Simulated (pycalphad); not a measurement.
All values are pycalphad results on the COST 507 light-alloy database (1999) (1 atm), not direct measurements. These are 1990s assessments: newer ones move some temperatures and phases. Phase fractions are per mole of atoms.

Q: Compare equilibrium and Scheil-Gulliver solidification of Al-52.5Zn (at.%).

A: Both start at the liquidus, 509 °C. In full equilibrium the last liquid goes at 422 °C (range 87 K), and at 387 °C the alloy holds fcc. With no diffusion in the solid (Scheil-Gulliver, steps of 2 K) the liquid lasts to an invariant point at 381 °C (range 128 K), where the last 0.31 of it freezes; the solid then holds fcc 0.78, hcp (Zn) 0.22.

```json
[
 {"last step ahead of the change, T (°C)": "509", "liquid left there": "1.00", "liquid composition there (at.%)": "52.5 Zn", "solids forming below it": "fcc"},
 {"last step ahead of the change, T (°C)": "381", "liquid left there": "0.31", "liquid composition there (at.%)": "88.3 Zn", "solids forming below it": "fcc + hcp (Zn)"}
]
```
Solids once formed stay as they are in this model, so peritectic reactions do not proceed; the changes are located to one step.
